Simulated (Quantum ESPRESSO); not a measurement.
Field gradients of MgO from the PAW reconstruction of the field gradient on a scalar-relativistic PBE ground state (a modified build of Quantum ESPRESSO, JTH datasets), 22.5 Ha, k-mesh 7×7×6 through Γ:

```
CELL_PARAMETERS angstrom
      3.48638     0.00000     0.00000
     -1.74319     3.01929     0.00000
      0.00000     0.00000     4.17804
ATOMIC_POSITIONS crystal
  Mg 0.66667 0.33333 0.75000
  Mg 0.33333 0.66667 0.25000
  O  0.66667 0.33333 0.25000
  O  0.33333 0.66667 0.75000
```
Geometry: a computed entry of the Materials Project; it was not checked against measured cells. It is MgO in P6₃/mmc; whether this form has been observed was not checked. Stability against distortions was not tested.

Vzz is the sum of three terms, each taken along its main axis: the smooth valence density, the ions (nucleus and frozen core) with the augmentation charges of all other spheres, and the all-electron minus smooth density in the atom's own sphere. The split hangs on the datasets.  Cores are frozen. Against all-electron runs on small test molecules, this scheme's |Vzz| missed by −2 to +6 % on O.

```tsv
site	smooth valence density	ions and other spheres	own sphere	Vzz (a.u.)
O (atoms 3, 4)	-0.071	0.055	(withheld)	(withheld)
```

### Question
Some entries are withheld; supply them.

### Answer

- O (atoms 3, 4), own sphere: -0.051
- O (atoms 3, 4), Vzz (a.u.): -0.066
